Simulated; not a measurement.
DFT, PBE, plane waves, the program's default PAW files: Pt(111) slab of 4 layers, 1x1, C adatom, atoms displaced (Pt4C), unrelaxed, 5 atoms. Basis and mesh were picked for this test and aren't claimed converged.

```json
{
 "cell": "2.77, 2.77, 18.40 Å; 90, 90, 60°",
 "distance_to_the_nearest_atom": "2.08 to 2.77 Å",
 "task": "single point",
 "k mesh": "10×10×1",
 "hamiltonian.xc": "pbe",
 "kind_of_files": "paw",
 "scf.occupations.method": "fermi_dirac",
 "scf.occupations.width": "0.1 eV",
 "output.forces": "true",
 "binding of workers (--pin)": "off",
 "k-point pools (--kpoint-pools)": "1",
 "memory maximum (--max-ram)": "8GiB",
 "accuracy": "medium (default)",
 "basis.precision": "auto (default)",
 "basis.xc_grid": "2 (default)",
 "scf.eigensolver.kind": "auto (default)",
 "scf.convergence.dr2_threshold": "1e-07 (default)",
 "scf.lower_state_search": "light (default)",
 "k-points after symmetry": "52",
 "bands_at_the_start": "46",
 "electrons": "76",
 "plane waves at Γ": "2413",
 "cutoff (eV)": "420",
 "FFT grid": "20×20×125",
 "symmetry_operations": "1"
}
```

Settings of this run: scf.mixing.algorithm = auto, scf.mixing.preconditioner = none, scf.algorithm = auto; 4 threads.

| iteration | dr2 (eV) | Hψ |
|---|---|---|
| 1 | 2.17e0 | 10985 |
| 2 | 8.86e2 | 5373 |
| 3 | 5.56e-1 | 5027 |
| 4 | 2.03e0 | 3170 |
| 5 | 3.75e-1 | 2700 |
| 6 | 1.88e0 | 3166 |
| 7 | 5.20e-2 | 2635 |
| 8 | 5.55e-3 | 2923 |
| 9 | 4.28e-2 | 3846 |
| 10 | 4.01e-2 | 3270 |
| 11 | 9.22e-3 | 3295 |
| 12 | 4.11e-3 | 2402 |
| 13 | 2.04e-4 | 2512 |
| 14 | 5.50e-5 | 3432 |
| 15 | 1.57e-6 | 2428 |
| 16 | 1.95e-5 | 4307 |
| 17 | 3.60e-4 | 3113 |
| 18 | 3.30e-7 | 3103 |
| 19 | 1.38e-7 | 3491 |
| 20 | 3.12e-8 | 7844 |

It converged after 20 SCF iterations (all cycles of the run, searches included).

Problem. The cycle is slow. Which setting should be changed?

Solution. Several could match; the one computed here: scf.mixing.preconditioner = auto (default) (10 SCF iterations (all cycles of the run, searches included)) or scf.mixing.preconditioner = ldos (10 SCF iterations (all cycles of the run, searches included)), all else kept. The other changes of this size gave: scf.mixing.algorithm = broyden (14); scf.mixing.preconditioner = local_kerker (16); scf.mixing.preconditioner = kerker (28); scf.mixing.preconditioner = kerker_dos (33). The first change moves the result by: energy under 0.001 meV/atom, forces (largest component) 0.087 meV/Å. Counts are of single runs.

Keys are those of the program.
